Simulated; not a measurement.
# O on Li(100): change of the work function, part 4 of 6

How does O on the bridge site change the work function of Li(100) as the layer fills?

Plane-wave DFT, PBE, built-in PAW (the session's first sound run).

So far, work function, upper face (eV): step 2 (the clean slab) 2.94; step 3 (46 atoms, coverage 0.111 ML, cell 3x3) 2.93; step 4 (21 atoms, coverage 0.25 ML, cell 2x2) 2.73.

**5. The covered slab, k-mesh 5×5×1, coverage 0.5 ML**

System of this step: Li10O (O/Li(100)). The cell holds 22 atoms: 20 Li and 2 O. Cell: a = 6.980 Å, b = 6.980 Å, c = 25.582 Å, α = 90.0°, β = 90.0°, γ = 90.0°. Vacuum lies along c.

Another coverage, to see how the dipoles act on each other as their distance changes.

Input file input.yaml:

```yaml
crystal:
  lattice:
    - [6.98, 0.0, 0.0]
    - [0.0, 6.98, 0.0]
    - [0.0, 0.0, 25.5821565616]
  atoms:
    - { symbol: Li, position: [0.0, 0.0, 0.3518077133] }
    - { symbol: Li, position: [0.25, 0.25, 0.4200193199] }
    - { symbol: Li, position: [0.0, 0.0, 0.4832897696] }
    - { symbol: Li, position: [0.25, 0.25, 0.5465805841] }
    - { symbol: Li, position: [0.0, 0.0, 0.615056377] }
    - { symbol: Li, position: [0.0, 0.5, 0.3518077133] }
    - { symbol: Li, position: [0.25, 0.75, 0.4200193199] }
    - { symbol: Li, position: [0.0, 0.5, 0.4832897696] }
    - { symbol: Li, position: [0.25, 0.75, 0.5465805841] }
    - { symbol: Li, position: [0.0, 0.5, 0.615056377] }
    - { symbol: Li, position: [0.5, 0.0, 0.3518077133] }
    - { symbol: Li, position: [0.75, 0.25, 0.4200193199] }
    - { symbol: Li, position: [0.5, 0.0, 0.4832897696] }
    - { symbol: Li, position: [0.75, 0.25, 0.5465805841] }
    - { symbol: Li, position: [0.5, 0.0, 0.615056377] }
    - { symbol: Li, position: [0.5, 0.5, 0.3518077133] }
    - { symbol: Li, position: [0.75, 0.75, 0.4200193199] }
    - { symbol: Li, position: [0.5, 0.5, 0.4832897696] }
    - { symbol: Li, position: [0.75, 0.75, 0.5465805841] }
    - { symbol: Li, position: [0.5, 0.5, 0.615056377] }
    - { symbol: O, position: [0.25, 0.0, 0.6481922867] }
    - { symbol: O, position: [0.75, 0.5, 0.6481922867] }
kpoints:
  mp_grid: { grid: [5, 5, 1] }
hamiltonian:
  xc: pbe
scf:
  occupations: { method: fermi_dirac, width: 0.1 }
  convergence: { dr2_threshold: 1.0e-08 }
efield:
  axis: 3
  dipole_correction: true
  ramp_position: 0.97
  ramp_width: 0.06
relax:
  f_tol: 0.02
  max_steps: 60
  constraints: [{ sites: [0, 1, 5, 6, 10, 11, 15, 16] }]
output:
  bader: true
  dos: { projected: true, e_range: [-8, 4] }
  write_potential: true
  write_density: true
  volumetric_format: npy
```

On the command line:

```bash
$ dft run input.yaml --threads 4 --pin off --max-ram 6144MiB --backend cpu --events-out ev --progress --plain --runs-dir out
```

Numbers of over 12 decimals in the logs are rounded to 6 here.

The program printed:

```text
[...]
Crystal: 22 atoms, lattice volume = 1246.373 Å³
Basis set: ecut = 420 eV, 24353 PW (Γ), exchange–correlation on 96×96×360 points (8 copies of the dense FFT grid, shifted against one another)
Bands: 58, of which v1, the nominal top of the filled ones, is band 36 counted from 1 (35 counted from 0)
Symmetry: 8 space group operations
[...]
18     Li      0.8044     0.0002     0.2459
    19     Li      0.7951     0.0008     0.5054
    20      O     -1.9640     0.0027    -1.9678
    21      O     -1.9640     0.0027    -1.9678
  maxima off the nuclei: 14, with 11.8247 electrons
[...]
charge, to which what the maxima have on the atom's side is counted
  estimated error of the sums over rays = 6.0e-4 e
[key lines of the parts left out:]
SCF converged after 8 iterations
Free energy (F): -5230.425834 eV
Fermi energy:    -1.321091 eV
Dipole field:    D = 0.022441 V/Å  (p = 0.154569 e·Å, saw-weighted, corrected)
Work function:   Φ+ = 2.4629 eV   Φ− = 3.0370 eV
```

The job ended after 2.6 min (4 threads of Intel Xeon 6975P-C (Granite Rapids), shared host; peak memory 2.2 GiB; 10 min of CPU time).

The steps of the relaxation:

```
step  energy less that of the first step (eV)  largest force component (eV/Å)
   1                                   0.0000                          2.6388
   2                                  -1.3099                          2.1615
   3                                  -2.4166                          1.6563
   4                                  -3.3478                          1.5408
   5                                  -4.2891                          1.4376
   6                                  -5.0766                          0.9028
   7                                  -5.3014                          0.2457
   8                                  -5.3686                          0.0697
   9                                  -5.3795                          0.0656
  10                                  -5.3818                          0.0124
```

Forces are held to the 8 operations that the run works with; a distortion that breaks them can't arise in this run.

The atoms that moved most (Å):

```
atom      dx      dy      dz  length
 O22   0.000   0.000  -1.527   1.527
 O21   0.000   0.000  -1.527   1.527
Li14   0.000   0.244   0.112   0.269
 Li4   0.000  -0.244   0.112   0.269
Li19   0.000  -0.244   0.112   0.269
 Li9   0.000   0.244   0.112   0.269
 Li3  -0.143   0.000   0.060   0.155
 Li8   0.143   0.000   0.060   0.155
```

The relaxed structure:

```cif
data_structure
_symmetry_space_group_name_H-M 'P 1'
_symmetry_Int_Tables_number 1
_cell_length_a 6.9800
_cell_length_b 6.9800
_cell_length_c 25.5822
_cell_angle_alpha 90.000
_cell_angle_beta 90.000
_cell_angle_gamma 90.000
_cell_volume 1246.37
loop_
_atom_site_label
_atom_site_type_symbol
_atom_site_fract_x
_atom_site_fract_y
_atom_site_fract_z
_atom_site_occupancy
Li1 Li 0.00000 0.00000 0.35181 1
Li2 Li 0.25000 0.25000 0.42002 1
Li3 Li 0.97952 0.00000 0.48563 1
Li4 Li 0.25000 0.21501 0.55097 1
Li5 Li 0.01483 0.00000 0.61212 1
Li6 Li 0.00000 0.50000 0.35181 1
Li7 Li 0.25000 0.75000 0.42002 1
Li8 Li 0.02048 0.50000 0.48563 1
Li9 Li 0.25000 0.78499 0.55097 1
Li10 Li 0.98517 0.50000 0.61212 1
Li11 Li 0.50000 0.00000 0.35181 1
Li12 Li 0.75000 0.25000 0.42002 1
Li13 Li 0.52048 0.00000 0.48563 1
Li14 Li 0.75000 0.28499 0.55097 1
Li15 Li 0.48517 0.00000 0.61212 1
Li16 Li 0.50000 0.50000 0.35181 1
Li17 Li 0.75000 0.75000 0.42002 1
Li18 Li 0.47952 0.50000 0.48563 1
Li19 Li 0.75000 0.71501 0.55097 1
Li20 Li 0.51483 0.50000 0.61212 1
O21 O 0.25000 0.00000 0.58849 1
O22 O 0.75000 0.50000 0.58849 1
```

The relaxation took 10 steps and lowered the energy by 5.4 eV; the largest force on the free atoms ends at 0.012 eV/Å.

The covered face has 2.46 eV, -0.47 eV against the clean one; the bare back face has moved by +0.10 eV, a measure of how thin the slab is. The added atoms end 0.6 Å under the highest substrate atom on average, so this is no overlayer any more.

**6. Adsorbate added, k-mesh 9×9×1, coverage 1 ML**

System of this step: Li5O (O/Li(100)). The cell holds 6 atoms: 5 Li and 1 O. Cell: a = 3.490 Å, b = 3.490 Å, c = 25.582 Å, α = 90.0°, β = 90.0°, γ = 90.0°. Vacuum lies along c.

Another coverage, to see how the dipoles act on each other as their distance changes.

input.yaml, the sections that differ from step 5:

```yaml
crystal:
  lattice:
    - [3.49, 0.0, 0.0]
    - [0.0, 3.49, 0.0]
    - [0.0, 0.0, 25.5821565616]
  atoms:
    - { symbol: Li, position: [0.0, 0.0, 0.3518077133] }
    - { symbol: Li, position: [0.5, 0.5, 0.4200193199] }
    - { symbol: Li, position: [0.0, 0.0, 0.4832897696] }
    - { symbol: Li, position: [0.5, 0.5, 0.5465805841] }
    - { symbol: Li, position: [0.0, 0.0, 0.615056377] }
    - { symbol: O, position: [0.5, 0.0, 0.6481922867] }
kpoints:
  mp_grid: { grid: [9, 9, 1] }
relax:
  f_tol: 0.02
  max_steps: 60
  constraints: [{ sites: [0, 1] }]
output:
  bader: true
  write_potential: true
  write_density: true
  volumetric_format: npy
# hamiltonian, scf, efield: as in step 5
```

The program printed:

```text
[...]
Crystal: 6 atoms, lattice volume = 311.593 Å³
Basis set: ecut = 420 eV, 6049 PW (Γ), exchange–correlation on 48×48×360 points (8 copies of the dense FFT grid, shifted against one another)
Bands: 17, of which v1, the nominal top of the filled ones, is band 11 counted from 1 (10 counted from 0)
Symmetry: 4 space group operations
[...]
1     Li      0.7755     0.0005    -0.0168
     2     Li      0.8161     0.0000     0.4430
     3     Li      0.8402     0.0011     0.5767
     4     Li      0.8637     0.0009     0.8633
     5      O     -1.8655     0.0021    -1.8683
  maxima off the nuclei: 5, with 2.1934 electrons
[...]
charge, to which what the maxima have on the atom's side is counted
  estimated error of the sums over rays = 5.8e-4 e
[key lines of the parts left out:]
SCF converged after 10 iterations
Free energy (F): -1592.543167 eV
Fermi energy:    -0.953026 eV
Dipole field:    D = 0.052350 V/Å  (p = 0.090146 e·Å, saw-weighted, corrected)
Work function:   Φ+ = 1.7551 eV   Φ− = 3.0944 eV
```

The job ended after 36 s (4 threads; peak memory 0.72 GiB; 2.3 min of CPU time).

Step by step:

```
step  energy less that of the first step (eV)  largest force component (eV/Å)
   1                                   0.0000                          2.6637
   2                                  -0.7817                          2.5898
   3                                  -1.5461                          2.5515
   4                                  -2.2864                          2.5734
   5                                  -3.0232                          2.3607
   6                                  -3.6501                          1.4317
   7                                  -3.9245                          0.3078
   8                                  -3.9779                          0.1708
   9                                  -4.0208                          0.1083
  10                                  -4.0501                          0.0784
  11                                  -4.0708                          0.0530
  12                                  -4.0814                          0.0355
  13                                  -4.0824                          0.0094
```

Forces are held to the 4 operations that the run works with; a distortion that breaks them can't arise in this run.

The atoms that moved most (Å):

```
atom     dx     dy      dz  length
  O6  0.000  0.000  -2.091   2.091
 Li5  0.000  0.000  -0.572   0.572
 Li3  0.000  0.000   0.235   0.235
 Li4  0.000  0.000  -0.043   0.043
```

The relaxed structure:

```cif
data_structure
_symmetry_space_group_name_H-M 'P 1'
_symmetry_Int_Tables_number 1
_cell_length_a 3.4900
_cell_length_b 3.4900
_cell_length_c 25.5822
_cell_angle_alpha 90.000
_cell_angle_beta 90.000
_cell_angle_gamma 90.000
_cell_volume 311.59
loop_
_atom_site_label
_atom_site_type_symbol
_atom_site_fract_x
_atom_site_fract_y
_atom_site_fract_z
_atom_site_occupancy
Li1 Li 0.00000 0.00000 0.35181 1
Li2 Li 0.50000 0.50000 0.42002 1
Li3 Li 0.00000 0.00000 0.49246 1
Li4 Li 0.50000 0.50000 0.54489 1
Li5 Li 0.00000 0.00000 0.59271 1
O6 O 0.50000 0.00000 0.56644 1
```

Running mean over 1.745 Å of the planar mean; the ramp of the sawtooth is left out. Electron's electrostatic potential energy less the Fermi level against z:

z (Å), electron's electrostatic potential energy less the Fermi level (eV) and a bar from the least value:
```
      3.0       3.09 ##############################
      3.5       3.09 ##############################
      4.0       3.09 ##############################
      4.5       3.09 ##############################
      5.0       3.09 ##############################
      5.5       3.07 ##############################
      6.0       3.04 ##############################
      6.5       2.95 #############################
      7.0       2.73 #############################
      7.5       2.24 ##########################
      8.0       1.12 ######################
      8.5      -0.21 ################
      9.0      -0.76 ##############
      9.5      -0.82 ##############
     10.0      -0.71 ##############
     10.5      -0.56 ###############
     11.0      -0.41 ################
     11.5      -0.27 ################
     12.0      -0.49 ###############
     12.5      -0.98 #############
     13.0      -1.68 ##########
     13.5      -2.59 #######
     14.0      -3.58 ###
     14.5      -4.19 
     15.0      -3.43 ###
     15.5      -1.57 ###########
     16.0       0.09 ##################
     16.5       1.07 ######################
     17.0       1.44 #######################
     17.5       1.60 ########################
     18.0       1.67 ########################
     18.5       1.71 ########################
     19.0       1.73 ########################
     19.5       1.74 ########################
     20.0       1.75 ########################
     20.5       1.75 ########################
     21.0       1.75 ########################
     21.5       1.75 ########################
     22.0       1.75 ########################
     22.5       1.75 ########################
```

The relaxation took 13 steps and lowered the energy by 4.1 eV; the largest force on the free atoms ends at 0.0094 eV/Å.

The covered face has 1.76 eV, -1.18 eV against the clean one; the bare back face has moved by +0.16 eV, a measure of how thin the slab is. The added atoms end 0.7 Å under the highest substrate atom on average, so this is no overlayer any more.

**7. Work function against coverage**

This step: plane-wave DFT, PBE, built-in PAW; work function against coverage.

The runs are now put side by side.

Numbers from this step:

* work function of the clean face: 2.936 eV
* largest change of the work function: -1.181 eV

The work function of the covered face by coverage:

```
coverage (adsorbates/nm²)  work function of the covered face (eV)
                     0.00                                    2.94
                     0.91                                    2.93
                     2.05                                    2.73
                     4.11                                    2.46
                     8.21                                    1.76
```

The dipole per adsorbate comes from the change of the cell's dipole. Coverage, by row:

```
coverage (1/nm²)  coverage (ML)  work function (eV)  change (eV)  dipole per adsorbate, positive end outwards (debye)  mean height of the added atoms over the highest substrate atom (Å)
          0.9121         0.1111               2.934    -0.001711                                                0.102                                                              -1.651
           2.053           0.25               2.734      -0.2019                                                0.284                                                             -0.5348
           4.105            0.5               2.463      -0.4727                                                0.371                                                             -0.6045
            8.21              1               1.755       -1.181                                                0.433                                                             -0.6719
```

**8. The 0.25 ML cell at another level of theory, cutoff 420 eV, functional PBEsol**

This step: plane-wave DFT, PBEsol, built-in PAW.

System of this step: Li20O (O/Li(100)). The cell holds 21 atoms: 20 Li and 1 O. Cell: a = 6.980 Å, b = 6.980 Å, c = 25.582 Å, α = 90.0°, β = 90.0°, γ = 90.0°. Vacuum lies along c.

The geometry is kept and the functional is PBEsol.

Input file input.yaml:

```yaml
crystal:
  lattice:
    - [6.98, 0.0, 0.0]
    - [0.0, 6.98, 0.0]
    - [0.0, 0.0, 25.5821565616]
  atoms:
    - { symbol: Li, position: [0.0, 0.0, 0.3518077133] }
    - { symbol: Li, position: [0.25, 0.25, 0.4200193199] }
    - { symbol: Li, position: [0.0046663301, 0.0, 0.4807966399] }
    - { symbol: Li, position: [0.25, 0.2081659352, 0.5589179735] }
    - { symbol: Li, position: [0.0097295734, 0.0, 0.6203635532] }
    - { symbol: Li, position: [0.0, 0.5, 0.3518077133] }
    - { symbol: Li, position: [0.25, 0.75, 0.4200193199] }
    - { symbol: Li, position: [0.0220124562, 0.5, 0.4897434688] }
    - { symbol: Li, position: [0.25, 0.7918340648, 0.5589179735] }
    - { symbol: Li, position: [-0.0251840858, 0.5, 0.6123875743] }
    - { symbol: Li, position: [0.5, 0.0, 0.3518077133] }
    - { symbol: Li, position: [0.75, 0.25, 0.4200193199] }
    - { symbol: Li, position: [0.4953336699, 0.0, 0.4807966399] }
    - { symbol: Li, position: [0.75, 0.2432854113, 0.5441346488] }
    - { symbol: Li, position: [0.4902704266, 0.0, 0.6203635532] }
    - { symbol: Li, position: [0.5, 0.5, 0.3518077133] }
    - { symbol: Li, position: [0.75, 0.75, 0.4200193199] }
    - { symbol: Li, position: [0.4779875438, 0.5, 0.4897434688] }
    - { symbol: Li, position: [0.75, 0.7567145887, 0.5441346488] }
    - { symbol: Li, position: [0.5251840858, 0.5, 0.6123875743] }
    - { symbol: O, position: [0.25, 0.0, 0.599459662] }
kpoints:
  mp_grid: { grid: [5, 5, 1] }
hamiltonian:
  xc: pbesol
scf:
  occupations: { method: fermi_dirac, width: 0.1 }
  convergence: { dr2_threshold: 1.0e-08 }
efield:
  axis: 3
  dipole_correction: true
  ramp_position: 0.97
  ramp_width: 0.06
output:
  write_potential: true
  write_density: true
  volumetric_format: npy
```

The program printed:

```text
[...]
Crystal: 21 atoms, lattice volume = 1246.373 Å³
Basis set: ecut = 420 eV, 24353 PW (Γ)
Bands: 54, of which v1, the nominal top of the filled ones, is band 33 counted from 1 (32 counted from 0)
Symmetry: 4 space group operations
[...]
k-points: 9 of 25
[...]
SCF iter   1: F=—  HF=-4620.137266 eV  |F-HF|=—  |Δ(HF+E_count)|=         —  Δρ=3.62e-3  dr2=6.25e-1  ethr=1.77e-3  p=-0.009 e·Å  D=-1.37e-3 V/Å  ΔV_dip=0.04 eV  dr2_dipole=2.16e-1  V_vac-E_F(+/−)=2.81/2.78 eV  ⟨swp⟩=13.1  Hψ=3138  notcnv=0  defer=4
[...]
SCF iter   8: F=-4620.073016 eV  HF=-4620.073016 eV  |F-HF|=7.97e-10  |Δ(HF+E_count)|=   1.39e-8  Δρ=4.68e-7  dr2=3.42e-9  ethr=1.52e-11  p=0.061 e·Å  D=8.85e-3 V/Å  ΔV_dip=-0.23 eV  dr2_dipole=9.17e-13  V_vac-E_F(+/−)=2.75/2.97 eV  ⟨swp⟩=22.7  Hψ=1809  notcnv=0
SCF 1 converged in 8 iterations: F = -4620.073016 eV  dr2 = 3.42e-9
[...]
SCF converged after 8 iterations
Free energy (F): -4620.073016 eV
[...]
Internal energy: -4619.767570 eV  (E = F + TS)
E sigma→0 (E₀):  -4619.920293 eV
Entropy (-TS):   -0.305445 eV (-14.545 meV/atom)
Fermi energy:    -1.441813 eV
Dipole field:    D = 0.008852 V/Å  (p = 0.060970 e·Å, saw-weighted, corrected)
Work function:   Φ+ = 2.7484 eV   Φ− = 2.9749 eV
[...]
--- Band table (eV; the first three rows and the last of 9) ---
  k-point 0: bands = [... 29 lower, -2.3170, -2.2272, -1.6056, -1.4342, -1.4145, -1.3995, -1.3143, -0.9623, ... 17 higher]
  k-point 1: bands = [... 29 lower, -2.2343, -2.1360, -1.4189, -1.3760, -1.3691, -1.2480, -1.1944, -1.1475, ... 17 higher]
  k-point 2: bands = [... 29 lower, -1.9979, -1.9404, -1.7676, -1.6195, -1.5571, -1.1334, -1.0800, -0.9638, ... 17 higher]
  k-point 8: bands = [... 29 lower, -2.5436, -2.4642, -1.9271, -1.8158, -1.3782, -1.1919, -0.6182, -0.5405, ... 17 higher]
```

Wall time 10 s (4 threads); peak memory 2.1 GiB; 38 s of CPU time.

In the SCF lines HF is the Harris–Foulkes energy and dr2 the Hartree energy of the density residual, in eV; the loop may stop once dr2 is under the threshold and the program's other checks hold. Hψ counts applications of the Hamiltonian.

Numbers from this step:

```
energy at zero smearing        : -4619.9203 eV
work function, upper face      : 2.748 eV
work function, lower face      : 2.975 eV
dipole along the normal        : 0.06097 e·Å
step between the vacuum levels : -0.2264 eV
```

The work function comes to 2.75 eV, +0.01 eV from the first level.

[end of part 4 of 6]

[Logs are printed without paths, hosts, clocks, repeated set-up lines and the standing remarks that a program may print on its own settings, such as how far it seeks lower states.]

[Hosts, paths, dates, database ids (printed as entryN), source tags and the programs' standing remarks are cut or masked in the printed files.]

[Maps of the electrostatic potential energy from the program leave out the sawtooth potential of an applied field or a dipole correction, so their vacuum need not be flat; planar profiles and work functions include it.]
